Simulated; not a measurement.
System: sum formula MoOH, charge 0, multiplicity 6. The spin state was set by rule; other spins were not relaxed. 
Geometry from a B3LYP-D3(BJ)/def2-TZVP optimisation:
```xyz
3

Mo    -0.0308    -0.0098    -0.3489
O      0.0488     0.0496     1.5788
H      0.9042     0.0159     2.0233
```
Charge 0, spin multiplicity 6.

Dipole moments at this geometry, in debye (magnitudes).

```csv
level,program,dipole (D)
revPBE/def2-TZVPD,unnamed code,1.80
PBE0/def2-TZVPD,unnamed code,2.27
r2SCAN0/def2-TZVPD,unnamed code,[?]
CAM-B3LYP/def2-TZVPD,unnamed code,2.41
wB97M-V/def2-TZVPD,unnamed code,2.38
CCSD(T)/def2-SVPD,unnamed code,[?]
```

Task: Some entries are withheld; supply them.

Result: 
- r2SCAN0/def2-TZVPD, dipole (D): 2.36
- CCSD(T)/def2-SVPD, dipole (D): 2.56
